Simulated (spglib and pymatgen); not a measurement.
**GaI₂: a form to analyse**

```cif
data_Ga36I72
_chemical_formula_sum 'Ga36 I72'
_space_group_name_H-M_alt 'R3c :H'
_space_group_IT_number 161
_space_group_name_Hall 'R 3 -2"c'
_cell_length_a 25.96578
_cell_length_b 25.96578
_cell_length_c 7.60126
_cell_angle_alpha 90.000
_cell_angle_beta 90.000
_cell_angle_gamma 120.000
loop_
_atom_site_label
_atom_site_type_symbol
_atom_site_symmetry_multiplicity
_atom_site_Wyckoff_symbol
_atom_site_fract_x
_atom_site_fract_y
_atom_site_fract_z
_atom_site_occupancy
Ga1 Ga 18 b 0.15691 0.15271 0.40194 1
Ga2 Ga 18 b 0.00019 0.19084 0.39501 1
I1 I 18 b 0.08937 0.25013 0.19207 1
I2 I 18 b 0.25130 0.09302 0.20619 1
I3 I 18 b 0.00093 0.09583 0.49874 1
I4 I 18 b 0.25262 0.25453 0.15506 1
```

Task: Which lines does a powder of this crystal give with Fe Kα radiation (λ = 1.93735 Å)?

Result: Simulated powder pattern, Fe Kα, λ = 1.93735 Å (kinematic, ideal powder, no thermal factors, no anomalous dispersion; the 30 strongest lines at most, above 1 %, up to 2θ = 90°):

```json
[
 {"2θ (°)": "14.85", "d (Å)": "7.496", "I/Imax (%)": "23", "hkl": "(3 0 -3 0)"},
 {"2θ (°)": "17.16", "d (Å)": "6.491", "I/Imax (%)": "12", "hkl": "(2 2 -4 0)"},
 {"2θ (°)": "19.69", "d (Å)": "5.666", "I/Imax (%)": "17", "hkl": "(2 1 -3 1)"},
 {"2θ (°)": "22.77", "d (Å)": "4.907", "I/Imax (%)": "15", "hkl": "(4 1 -5 0)"},
 {"2θ (°)": "30.28", "d (Å)": "3.709", "I/Imax (%)": "27", "hkl": "(2 4 -6 1)"},
 {"2θ (°)": "31.21", "d (Å)": "3.601", "I/Imax (%)": "56", "hkl": "(5 2 -7 0)+(2 0 -2 2)"},
 {"2θ (°)": "31.52", "d (Å)": "3.567", "I/Imax (%)": "100", "hkl": "(5 1 -6 1)"},
 {"2θ (°)": "32.42", "d (Å)": "3.470", "I/Imax (%)": "28", "hkl": "(1 2 -3 2)"},
 {"2θ (°)": "33.88", "d (Å)": "3.325", "I/Imax (%)": "12", "hkl": "(4 3 -7 1)"},
 {"2θ (°)": "34.73", "d (Å)": "3.246", "I/Imax (%)": "23", "hkl": "(3 1 -4 2)+(4 4 -8 0)"},
 {"2θ (°)": "36.11", "d (Å)": "3.126", "I/Imax (%)": "57", "hkl": "(1 6 -7 1)"},
 {"2θ (°)": "36.91", "d (Å)": "3.060", "I/Imax (%)": "40", "hkl": "(2 3 -5 2)"},
 {"2θ (°)": "37.96", "d (Å)": "2.978", "I/Imax (%)": "21", "hkl": "(7 1 -8 0)"},
 {"2θ (°)": "38.22", "d (Å)": "2.959", "I/Imax (%)": "20", "hkl": "(3 5 -8 1)"},
 {"2θ (°)": "39.24", "d (Å)": "2.885", "I/Imax (%)": "18", "hkl": "(6 2 -8 1)"},
 {"2θ (°)": "40.97", "d (Å)": "2.768", "I/Imax (%)": "23", "hkl": "(1 5 -6 2)"},
 {"2θ (°)": "42.17", "d (Å)": "2.692", "I/Imax (%)": "17", "hkl": "(5 4 -9 1)"},
 {"2θ (°)": "44.72", "d (Å)": "2.546", "I/Imax (%)": "10", "hkl": "(6 1 -7 2)"},
 {"2θ (°)": "50.97", "d (Å)": "2.251", "I/Imax (%)": "12", "hkl": "(6 5 -11 1)+(1 9 -10 1)"},
 {"2θ (°)": "52.59", "d (Å)": "2.187", "I/Imax (%)": "25", "hkl": "(3 3 -6 3)+(3 8 -11 1)"},
 {"2θ (°)": "57.84", "d (Å)": "2.003", "I/Imax (%)": "18", "hkl": "(9 1 -10 2)+(5 6 -11 2)"},
 {"2θ (°)": "58.03", "d (Å)": "1.997", "I/Imax (%)": "28", "hkl": "(4 4 -8 3)"},
 {"2θ (°)": "60.07", "d (Å)": "1.935", "I/Imax (%)": "9.6", "hkl": "(0 10 -10 2)"},
 {"2θ (°)": "60.25", "d (Å)": "1.930", "I/Imax (%)": "32", "hkl": "(7 6 -13 1)+(7 1 -8 3)"},
 {"2θ (°)": "60.80", "d (Å)": "1.914", "I/Imax (%)": "9.2", "hkl": "(2 9 -11 2)"},
 {"2θ (°)": "61.71", "d (Å)": "1.889", "I/Imax (%)": "15", "hkl": "(6 3 -9 3)+(3 6 -9 3)"},
 {"2θ (°)": "62.25", "d (Å)": "1.874", "I/Imax (%)": "38", "hkl": "(12 0 -12 0)+(0 2 -2 4)"},
 {"2θ (°)": "62.97", "d (Å)": "1.855", "I/Imax (%)": "16", "hkl": "(4 8 -12 2)+(2 1 -3 4)"},
 {"2θ (°)": "85.81", "d (Å)": "1.423", "I/Imax (%)": "13", "hkl": "(1 5 -6 5)+(6 9 -15 3)"},
 {"2θ (°)": "89.64", "d (Å)": "1.374", "I/Imax (%)": "11", "hkl": "(5 13 -18 1)+(3 12 -15 3)"}
]
```

The structure is the DFT-relaxed one (GGA, GGA+U or r2SCAN) of Materials Project entry mp-570738. (spglib and pymatgen; tolerance 0.01 Å.)
